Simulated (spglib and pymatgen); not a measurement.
**Mn₂Al₃ structure problem**

```
Mn2Al3
1.0
    6.33347     0.00000     0.00000
    0.00000     6.33347     0.00000
    0.00000     0.00000     6.33347
Mn Al
8 12
Direct
  0.17857   0.82143   0.32143
  0.42857   0.92857   0.57143
  0.32143   0.17857   0.82143
  0.07143   0.07143   0.07143
  0.67857   0.67857   0.67857
  0.92857   0.57143   0.42857
  0.82143   0.32143   0.17857
  0.57143   0.42857   0.92857
  0.79588   0.95412   0.37500
  0.29588   0.54588   0.62500
  0.70412   0.04588   0.87500
  0.20412   0.45412   0.12500
  0.37500   0.79588   0.95412
  0.62500   0.29588   0.54588
  0.87500   0.70412   0.04588
  0.12500   0.20412   0.45412
  0.95412   0.37500   0.79588
  0.54588   0.62500   0.29588
  0.04588   0.87500   0.70412
  0.45412   0.12500   0.20412
```

### Question
Give the reciprocal lattice vectors (with 2π) and the volume of the Brillouin zone.

### Answer
rows in 1/Å:
```
0.9921  0.0000  0.0000
0.0000  0.9921  0.0000
0.0000  0.0000  0.9921
```

Zone volume 0.9764 Å⁻³.

### Question
Reduce the Γ-centred 5×5×5 Monkhorst–Pack mesh by symmetry and time reversal: how many points are left?

### Answer
10 of 125.

### Question
Give a standard band path and its points in this reciprocal basis.

### Answer
One answer among several that fit: the path of Hinuma et al. (seekpath, lattice type cP2): Γ–X, X–M, M–Γ, Γ–R, R–X, R–M.

```
point      k1      k2      k3
-----  ------  ------  ------
Γ      0.0000  0.0000  0.0000
X      0.0000  0.5000  0.0000
M      0.5000  0.5000  0.0000
R      0.5000  0.5000  0.5000
```

Structure: Materials Project mp-1180309, relaxed with DFT. (spglib and pymatgen; tolerance 0.01 Å.)
